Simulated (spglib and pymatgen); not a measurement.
Consider the following.

```cif
data_Ho4S6
_chemical_formula_sum 'Ho4 S6'
_space_group_name_H-M_alt 'P 1'
_space_group_IT_number 1
_cell_length_a 7.29288
_cell_length_b 7.29288
_cell_length_c 7.29288
_cell_angle_alpha 55.937
_cell_angle_beta 55.937
_cell_angle_gamma 55.937
loop_
_space_group_symop_operation_xyz
  'x, y, z'
loop_
_atom_site_label
_atom_site_type_symbol
_atom_site_fract_x
_atom_site_fract_y
_atom_site_fract_z
_atom_site_occupancy
Ho1 Ho 0.35031 0.35031 0.35031 1
Ho2 Ho 0.64969 0.64969 0.64969 1
Ho3 Ho 0.14969 0.14969 0.14969 1
Ho4 Ho 0.85031 0.85031 0.85031 1
S1 S 0.44815 0.05185 0.75000 1
S2 S 0.55185 0.94815 0.25000 1
S3 S 0.75000 0.44814 0.05185 1
S4 S 0.25000 0.55185 0.94815 1
S5 S 0.05185 0.75000 0.44815 1
S6 S 0.94814 0.25000 0.55185 1
```

Problem. Reduce this cell to its standard setting and name the space group.

Solution. Trigonal, point group -3m, Pearson symbol hR10, corundum structure; the primitive cell holds 10 atoms. Sites, in one of the equivalent choices of origin:

Space group R-3c, hexagonal axes (No. 167); a = b = 6.841 Å, c = 18.393 Å, α = β = 90.00°, γ = 120.00°

```csv
atom,site,symmetry,x,y,z
Ho,12c,3.,0.0000,0.0000,0.1497
S,18e,.2,0.3019,0.3019,0.2500
```

Coordinates from mp-978093 of the Materials Project (computed, not measured). Analysis: spglib and pymatgen, 0.01 Å.
